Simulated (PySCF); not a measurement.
Gas-phase reaction: AlOCl + 2 OH + 2 Cl → AlCl₃.H₂O + O₂

Method: PySCF energies plus ideal-gas RRHO corrections (1 bar). † marks an energy on the PBE0/def2-TZVP geometry and frequencies; other levels use their own. MP2 freezes the core. 6-31G* has spherical d functions here. Open shells (unrestricted): OH (multiplicity 2), Cl (multiplicity 2), O₂ (multiplicity 3); the rest are closed-shell singlets. Spin-orbit splitting is ignored; it lowers the true energy and changes the entropy of OH, Cl. Adducts (AlCl₃.H₂O) have no counterpoise correction, and HF, PBE, BLYP, B3LYP and PBE0 lack dispersion. AlCl₃.H₂O: computed as isolated molecules; such fragments, hydroxides, amides, oligomers or adducts are transient or little studied in the gas. MP2 isn't extrapolated to the basis-set limit.

MP2/def2-TZVPP† gives ΔH°(298 K) = -1051 kJ.

Question: What do M06-2X/def2-TZVP†, HF/6-31G*, PBE/def2-TZVP† give?

Answer: M06-2X/def2-TZVP†: -1068 kJ; HF/6-31G*: -798 kJ; PBE/def2-TZVP†: -1061 kJ. For scale, ΔH°(298 K) is -1051 kJ at this level, -1058 kJ at ωB97M-V/def2-TZVP†, and runs from -1254 to -786 kJ over the 20 levels computed.
